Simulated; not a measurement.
# 2H-LaCl2 monolayer in a perpendicular field, part 2 of 3

What dipole does a perpendicular field induce in the 2H-LaCl2 monolayer, and does the gap follow? A positive field points along +c.

Plane-wave DFT, PBE-D3(BJ), built-in PAW (set soft_1); PAW set soft_1.

So far. Step 2 (Relaxing the slab): The lattice constant a goes from 3.954 to 3.993 Å.

### Step 3. Atoms held, field 0

A sawtooth potential applies the field, turning back in the middle of the vacuum. With the dipole correction the typed value is the field outside the slab. The induced dipole is small, so the SCF threshold is tight.

The cell differs from the one that the last finished run ended in (c 38.814 → 21.541 Å).

Contents of input.yaml:

```yaml
crystal:
  lattice:
    - [3.9925570594, 0.0, 0.0]
    - [-1.9962785297, 3.4576558395, 0.0]
    - [0.0, 0.0, 21.5410115192]
  atoms:
    - { symbol: Cl, position: [0.3333333333, 0.6666666667, 0.4178076778], spin: 0.02 }
    - { symbol: La, position: [0.0, 0.0, 0.5], spin: 0.33 }
    - { symbol: Cl, position: [0.3333333333, 0.6666666667, 0.5821923222], spin: 0.02 }
magnetization:
  spin_polarized: true
kpoints:
  mp_grid: { grid: [12, 12, 1] }
  band_path:
    path: [[0, 0, 0], [0.5, 0, 0], [0.33333333, 0.33333333, 0], [0, 0, 0]]
    npoints: 16
hamiltonian:
  xc: pbe
  dispersion: d3bj
  pseudopotentials: { kind: paw, paw: { folder: soft_1 } }
scf:
  occupations: { method: fermi_dirac, width: 0.02585 }
  convergence: { dr2_threshold: 1.0e-10 }
efield:
  axis: 3
  dipole_correction: true
  ramp_position: 0.97
  ramp_width: 0.06
  amplitude: 0
output:
  dos: { projected: true, e_range: [-6, 5] }
  write_potential: true
  write_density: true
  volumetric_format: npy
  elf: true
```

Started as:

```
dft run input.yaml --threads 2 --pin off --max-ram 3072MiB --backend cpu --events-out ev --progress --plain --runs-dir out
```

Numbers of over 12 decimals in the logs are rounded to 6 here.

Output:

```text
La: projections on atomic orbitals take those of the free atom [Kr 4d10] 4f0 5s2 5p6 5d1 6s2, of charge +0.00 (hamiltonian.pseudopotentials.projection_atoms); the dataset's partial waves leave at most 1.9e-5 of an orbital's norm unspanned inside its sphere
[...]
Crystal: 3 atoms, lattice volume = 297.371 Å³
Basis set: ecut = 420 eV, 5831 PW (Γ)
Bands: 17, of which v1, the nominal top of the filled ones, is band 13 counted from 1 (12 counted from 0)
Symmetry: 6 space group operations
k-points: 19 of 144 (time reversal used)
[...]
Starting moments: Σ|m| = 0.37 μB on 3 of 3 sites
[...]
SCF iter   1: F=—  HF=-8415.182972 eV  |F-HF|=—  |Δ(HF+E_count)|=         —  Δρ=7.22e-3 (↑7.22e-3 ↓6.30e-3)  dr2=1.20e0  dr2_m=1.48e-2  M=0.484 μB ∫|m|=0.484 μB  β_m=0.97  ethr=3.10e-3  p=0.000 e·Å  D=1.58e-14 V/Å  ΔV_dip=-0.00 eV  dr2_dipole=2.16e-8  V_vac-E_F(+/−)=5.39/5.39 eV  ⟨swp⟩=8.2  Hψ=4051  notcnv=0
[...]
efield: sawtooth ramp at fractional position 0.9700 (set: `efield.ramp_position`, or a place that a band, a saddle search or an elastic batch's reference lends), width 0.0600; the density the first Hamiltonian is built on has a dipole p = 0.000 e·Å; the dipole correction subtracts the counter field D = 1.58e-14 V/Å, which shifts the + side's vacuum level by -0.00 eV against the − side's; the planar-averaged density in the ramp window peaks in size at 4.7e-7 e/Å³
[...]
SCF iter   2: F=—  HF=-8415.701036 eV  |F-HF|=—  |Δ(HF+E_count)|=   5.18e-1  Δρ=5.21e-3 (↑5.21e-3 ↓4.34e-3)  dr2=4.28e-1  dr2_m=2.50e-2  M=0.999 μB ∫|m|=0.999 μB  β_m=0.30  ethr=3.10e-3  p=0.000 e·Å  D=1.18e-6 V/Å  ΔV_dip=-0.00 eV  dr2_dipole=5.43e-11  V_vac-E_F(+/−)=4.92/4.92 eV  ⟨swp⟩=2.7  Hψ=1360  notcnv=0  κ⁻¹=1.0e0(r=1)
[...]
density mixer auto → broyden: gapped, with few screened modes (density of states about μ 0.97 of a free-electron gas's, 12 screened modes)
SCF iter   3: F=—  HF=-8416.056883 eV  |F-HF|=—  |Δ(HF+E_count)|=   3.56e-1  Δρ=2.58e-3 (↑2.28e-3 ↓2.58e-3)  dr2=4.44e-2  dr2_m=4.77e-3  M=1.000 μB ∫|m|=1.005 μB  β_m=1.00  ethr=1.71e-3  p=-0.000 e·Å  D=-4.60e-5 V/Å  ΔV_dip=0.00 eV  dr2_dipole=5.15e-8  V_vac-E_F(+/−)=4.12/4.12 eV  ⟨swp⟩=2.5  Hψ=1108  notcnv=0  κ⁻¹=1.2e-1(r=2)
[...]
SCF iter  15: F=-8416.147040 eV  HF=-8416.147040 eV  |F-HF|=1.47e-10  |Δ(HF+E_count)|=  1.42e-10  Δρ=3.89e-8 (↑3.71e-8 ↓3.89e-8)  dr2=8.37e-12  dr2_m=4.44e-14  M=1.000 μB ∫|m|=1.010 μB  ethr=1.00e-12  p=0.000 e·Å  D=2.25e-9 V/Å  ΔV_dip=-0.00 eV  dr2_dipole=1.85e-16  V_vac-E_F(+/−)=3.94/3.94 eV  ⟨swp⟩=1.2  Hψ=1513  notcnv=0
SCF 1 converged in 15 iterations: F = -8416.147040 eV  dr2 = 8.37e-12
[...]
the search or the solves at the SCF's close seem to have found levels that the self-consistency loop had missed (the run counts 3). By its estimate they hold under 1e-12 electrons; where the run keeps them, the occupations were computed again with them
[...]
this state was not tested for a lower state beside it, because the mixer in use, unlike msr1, does not test its closes by its own steps (another_mixer; see scf.mixing.algorithm and scf.lower_state_search)
NSCF: frozen V_eff on 49 k-points
efield: sawtooth ramp at fractional position 0.9700 (kept from the solve that this one continues, or follows in the run), width 0.0600; the density the first Hamiltonian is built on has a dipole p = 0.000 e·Å; the dipole correction subtracts the counter field D = 2.25e-9 V/Å, which shifts the + side's vacuum level by -0.00 eV against the − side's; the planar-averaged density in the ramp window peaks in size at 4.1e-7 e/Å³
SCF converged after 15 iterations
Magnetization: 1.0000 μB (13.0000 up, 12.0000 down)
Absolute magnetization: 1.0101 μB (∫|ρ↑−ρ↓|, with the PAW one-centre terms)
[...]
Per-site moments (μB) at R_I (Å): [(0.021616, 1.198963), (0.334215, 1.198963), (0.021616, 1.198963)]
Free energy (F): -8416.147040 eV
[...]
Internal energy: -8416.147040 eV  (E = F + TS)
E sigma→0 (E₀):  -8416.147040 eV
Entropy (-TS):   -0.000000 eV (-0.000 meV/atom)
Fermi energy:    -0.489470 eV
Dipole field:    D = 0.000000 V/Å  (p = 0.000000 e·Å, saw-weighted, corrected)
Work function:   Φ+ = 3.9430 eV   Φ− = 3.9430 eV
Levels:          The Fermi level and band energies are counted from a zero that moves with the ramp; work functions are not
[...]
--- Band table (eV; the first three rows and the last of 38) ---
  k-point 0 ↑: bands = [... 9 lower, -5.4195, -5.4195, -5.1781, -0.9816, 0.3377, 0.4974, 0.4974, 0.6682]
  k-point 1 ↑: bands = [... 9 lower, -5.4930, -5.4505, -5.1064, -0.9769, 0.3561, 0.4661, 0.4771, 0.6255]
  k-point 2 ↑: bands = [... 9 lower, -5.5327, -5.4357, -5.0524, -1.0320, 0.3872, 0.4139, 0.4989, 0.5598]
  k-point 18 ↓: bands = [... 9 lower, -5.6340, -5.3671, -5.3209, 0.2887, 0.4683, 0.5854, 0.5953, 0.7361]
```

The job ended after 28 s (2 threads of Arm Neoverse V1, shared host; peak memory 0.59 GiB).

Numbers from this step:

```
total moment                      : 1.0000 μB
site moments                      : 0.02162, 0.3342, 0.02162 μB
dipole along the normal           : 2.83e-8 e·Å
gap along the path                : 0.7197 eV
ionisation energy, upper face     : 4.272 eV
electron affinity, upper face     : 3.553 eV
gap, the smaller of path and mesh : 0.7197 eV
```

Running mean over a fixed 2.5 Å (it still follows the layers) of the planar mean; the ramp of the sawtooth is left out. Electron's electrostatic potential energy less the Fermi level against z:

z (Å), electron's electrostatic potential energy less the Fermi level (eV) and a bar from the least value:
```
      3.0       3.94 ##############################
      3.5       3.94 ##############################
      4.0       3.94 ##############################
      4.5       3.94 ##############################
      5.0       3.94 ##############################
      5.5       3.94 ##############################
      6.0       3.93 ##############################
      6.5       3.88 ##############################
      7.0       3.60 #############################
      7.5       2.44 ##########################
      8.0       0.64 #####################
      8.5      -1.06 #################
      9.0      -3.05 ############
      9.5      -5.58 #####
     10.0      -7.28 #
     10.5      -7.53 
     11.0      -7.51 
     11.5      -7.36 
     12.0      -5.77 #####
     12.5      -3.26 ###########
     13.0      -1.20 #################
     13.5       0.49 #####################
     14.0       2.30 ##########################
     14.5       3.55 #############################
     15.0       3.87 ##############################
     15.5       3.93 ##############################
     16.0       3.94 ##############################
     16.5       3.94 ##############################
     17.0       3.94 ##############################
     17.5       3.94 ##############################
     18.0       3.94 ##############################
     18.5       3.94 ##############################
```

The density of states has structure finer than the step of the table below, so its rows give means over 0.2 eV, whole bins alone (the curve runs from -6 to 0.73 eV). Peaks (eV: height): total -5.81: 8.65, -5.45: 13.3, -5.23: 16.2, -4.81: 10.9, -4.57: 9.32, -0.65: 10.3, 0.45: 7.33; up -5.92: 4.80, -5.45: 8.30, -5.23: 12.4, -4.95: 5.48, -4.87: 6.43, -4.57: 5.47, -0.65: 10.3; down -5.81: 5.34, -5.67: 4.69, -5.37: 9.04, -5.20: 6.08, -4.84: 6.60, -4.54: 5.20, 0.45: 7.33.

Density of states against energy, zero at the Fermi level of the run, which the smearing sets inside the gap; means over each step; values in states/eV a cell:

```
energy (eV)   total      up  down
       -5.8    6.72    2.75  3.97
       -5.6    5.79    3.03  2.76
       -5.4    9.23    4.06  5.18
       -5.2    9.51    5.36  4.15
       -5.0    6.58    3.41  3.17
       -4.8    9.20    4.46  4.74
       -4.6    5.99    2.78  3.21
       -4.4       0       0     0
       -4.2       0       0     0
       -4.0       0       0     0
       -3.8       0       0     0
       -3.6       0       0     0
       -3.4       0       0     0
       -3.2       0       0     0
       -3.0       0       0     0
       -2.8       0       0     0
       -2.6       0       0     0
       -2.4       0       0     0
       -2.2       0       0     0
       -2.0       0       0     0
       -1.8       0       0     0
       -1.6       0       0     0
       -1.4       0       0     0
       -1.2       0       0     0
       -1.0       0       0     0
       -0.8  0.0117  0.0117     0
       -0.6    4.12    4.12     0
       -0.4   0.936   0.936     0
       -0.2       0       0     0
        0.0       0       0     0
        0.2       0       0     0
        0.4    3.41       0  3.41
        0.6    1.83  0.0427  1.79
```

Projected DOS per atom over height of the atomic layer and energy from the Fermi level. Layers: Cl La Cl from below.

Values in states/eV, 22 rows by 3 columns, each cell a mean:
```
0.06 2.27 0.06
0.03 0.89 0.03
0.00 0.00 0.00
0.01 0.41 0.01
0.12 2.46 0.12
0.00 0.00 0.00
0.00 0.00 0.00
0.00 0.00 0.00
0.00 0.00 0.00
0.00 0.00 0.00
0.00 0.00 0.00
0.00 0.00 0.00
0.00 0.00 0.00
0.00 0.00 0.00
0.00 0.00 0.00
0.00 0.00 0.00
0.00 0.00 0.00
3.30 0.30 3.30
3.65 0.65 3.65
3.77 1.00 3.77
3.23 1.13 3.23
2.76 1.33 2.76
```
Columns: height of the atomic layer (Å) from 9 to 12.5; rows upwards: energy from the Fermi level (eV) from -5.96 to 0.7.

Projected DOS per atom, spin up over height of the atomic layer and energy from the Fermi level. Layers: Cl La Cl from below.

Ten even steps from '_' (0.00 states/eV) to '@' (2.46 states/eV), each cell a mean:
```
______
______
______
__..__
__@@__
______
______
______
______
______
______
______
______
______
______
______
______
++__++
##..##
##..##
**::**
++::++
```
Columns: height of the atomic layer (Å) from 9 to 12.5; rows upwards: energy from the Fermi level (eV) from -5.96 to 0.7.

Projected DOS per atom, spin down over height of the atomic layer and energy from the Fermi level. Layers: Cl La Cl from below.

Values in states/eV, 22 rows by 3 columns, each cell a mean:
```
0.06 2.09 0.06
0.03 0.89 0.03
0.00 0.00 0.00
0.00 0.00 0.00
0.00 0.00 0.00
0.00 0.00 0.00
0.00 0.00 0.00
0.00 0.00 0.00
0.00 0.00 0.00
0.00 0.00 0.00
0.00 0.00 0.00
0.00 0.00 0.00
0.00 0.00 0.00
0.00 0.00 0.00
0.00 0.00 0.00
0.00 0.00 0.00
0.00 0.00 0.00
1.82 0.17 1.82
1.79 0.32 1.79
2.00 0.54 2.00
1.52 0.52 1.52
1.45 0.68 1.45
```
Columns: height of the atomic layer (Å) from 9 to 12.5; rows upwards: energy from the Fermi level (eV) from -5.96 to 0.7.

Deep bands are left out, so band numbers here count from the lowest band kept and differ from the log's. Electronic bands along the path, in eV, zero at the Fermi level of the run, which the smearing sets inside the gap; # counts the bands kept:

```
  point  up #7  up #8  up #9  up #10  down #7  down #8  down #9  down #10
      Γ  -0.49   0.83   0.99    0.99     0.65     1.08     1.19      1.19
halfway  -0.64   0.87   0.88    0.99     0.46     1.06     1.10      1.13
      M  -0.62   0.89   0.89    0.89     0.40     1.05     1.08      1.09
halfway  -0.51   0.80   0.92    0.92     0.54     1.06     1.06      1.09
      K  -0.33   0.68   0.93    0.95     0.78     0.96     1.07      1.08
halfway  -0.66   0.86   0.89    0.96     0.44     1.06     1.10      1.10
      Γ  -0.49   0.83   0.99    0.99     0.65     1.08     1.19      1.19
```

Spin density in the ca plane at fractional y = 0.667, with atoms of Cl within 0.2 Å of it.

Values in units of 1e-2 e/Å³, 6 rows by 16 columns, each cell a mean:
```
0.0 0.0 0.0 0.0 0.0 0.0 0.0 0.3 3.3 4.7 0.4 0.1 0.0 0.0 0.0 0.0
0.0 0.0 0.0 0.0 0.0 0.0 0.1 0.3 3.0 4.1 0.4 0.1 0.0 0.0 0.0 0.0
0.0 0.0 0.0 0.0 0.0 0.0 0.1 0.2 1.1 1.4 0.2 0.2 0.0 0.0 0.0 0.0
0.0 0.0 0.0 0.0 0.0 0.0 0.4 0.2 0.0 0.1 0.1 0.5 0.1 0.0 0.0 0.0
0.0 0.0 0.0 0.0 0.0 0.0 0.4 0.2 0.2 0.3 0.1 0.4 0.1 0.0 0.0 0.0
0.0 0.0 0.0 0.0 0.0 0.0 0.1 0.2 1.6 2.1 0.3 0.1 0.0 0.0 0.0 0.0
```
Columns run along c (16.0 Å, from fractional 0.09 to 0.83 of the cell), rows up along a (4.0 Å). Atoms in or near the plane, at fractional coordinates: Cl at (0.42, 0.33), Cl at (0.58, 0.33).

Electrostatic potential energy in the ca plane at fractional y = 0.667, with atoms of Cl within 0.2 Å of it. With pseudopotentials it is smooth inside the atoms' cores, unlike the true potential.

Ten even steps from '0' (-39 eV) to '9' (3 eV), each cell a mean:
```
99999999999999999999988766788999999999999999
99999999999999999999988766788999999999999999
99999999999999999999998776788999999999999999
99999999999999999999888888888899999999999999
99999999999999999974468888886447999999999999
99999999999999999820016899871002799999999999
99999999999999999710005899850000799999999999
99999999999999999830017899871003899999999999
99999999999999999985578888887557999999999999
99999999999999999999988877888999999999999999
```
Columns run along c (16.0 Å, from fractional 0.09 to 0.83 of the cell; values clipped at the 3rd and 97th percentile), rows up along a (4.0 Å). Atoms in or near the plane, at fractional coordinates: Cl at (0.42, 0.33), Cl at (0.58, 0.33).

ELF in the ca plane at fractional y = 0.667, with atoms of Cl within 0.2 Å of it. It is the smooth field of the valence electrons, not physical close to the nuclei.

Ten even steps from '0' (0.00) to '9' (0.88), each cell a mean:
```
00000000000000000012101366310121100000000000
00000000000000000000001477410000000000000000
00000000000000000123210255201232100000000000
00000000000000013578862111126887631000000000
00000000000000136899997300279999863100000000
00000000000000247998799511599779974200000000
00000000000000258995379611698359985200000000
00000000000000147998799511599889974200000000
00000000000000135899996200269999863100000000
00000000000000012577752122125777531000000000
```
Columns run along c (16.0 Å, from fractional 0.09 to 0.83 of the cell), rows up along a (4.0 Å). Atoms in or near the plane, at fractional coordinates: Cl at (0.42, 0.33), Cl at (0.58, 0.33).

The gap is 0.72 eV, with the valence edge 4.27 eV and the conduction edge 3.55 eV under the upper vacuum level. Spin-orbit coupling, left out in this run, matters for the bands of elements this heavy.

### Step 4. Single point, field 0.1 V/Å

input.yaml, as its differences from that of step 3:

```diff
@@ -26,7 +26,6 @@
   dipole_correction: true
-  ramp_position: 0.97
-  ramp_width: 0.06
-  amplitude: 0
+  ramp_position: 0.9406
+  ramp_width: 0.1188
+  amplitude: 0.1
 output:
-  dos: { projected: true, e_range: [-6, 5] }
   write_potential: true
@@ -34,2 +33 @@
   volumetric_format: npy
-  elf: true
```

Output:

```text
[...]
Crystal: 3 atoms, lattice volume = 297.371 Å³
Basis set: ecut = 420 eV, 5831 PW (Γ)
Bands: 17, of which v1, the nominal top of the filled ones, is band 13 counted from 1 (12 counted from 0)
Symmetry: 6 space group operations
k-points: 19 of 144 (time reversal used)
[...]
Starting moments: Σ|m| = 0.37 μB on 3 of 3 sites
[...]
k-point 0 ↑: bands = [... 9 lower, -5.4122, -5.4122, -5.1778, -0.9820, 0.3372, 0.4970, 0.4970, 0.6680]
  k-point 1 ↑: bands = [... 9 lower, -5.5074, -5.4368, -5.1060, -0.9773, 0.3556, 0.4658, 0.4767, 0.6253]
  k-point 2 ↑: bands = [... 9 lower, -5.5407, -5.4283, -5.0520, -1.0324, 0.3868, 0.4136, 0.4984, 0.5597]
  k-point 18 ↓: bands = [... 9 lower, -5.6333, -5.3652, -5.3200, 0.2884, 0.4680, 0.5851, 0.5950, 0.7358]
[key lines of the parts left out:]
SCF converged after 14 iterations
Magnetization: 1.0000 μB (13.0000 up, 12.0000 down)
Free energy (F): -8416.148768 eV
Fermi energy:    -0.489844 eV
Dipole field:    D = 0.021031 V/Å  (p = 0.034562 e·Å, saw-weighted, corrected)
```

Wall time 28 s (2 threads); peak memory 0.59 GiB; 55 s of CPU time.

The dipole is 0.0346 e·Å, and the gap 0.720 eV.

(Part 2 of 3 ends here.)

[Logs are printed without paths, hosts, clocks, repeated set-up lines and the standing remarks that a program may print on its own settings, such as how far it seeks lower states.]

[Hosts, paths, dates, database ids (printed as entryN), source tags and the programs' standing remarks are cut or masked in the printed files.]

[Maps of the electrostatic potential energy from the program leave out the sawtooth potential of an applied field or a dipole correction, so their vacuum need not be flat; planar profiles and work functions include it.]
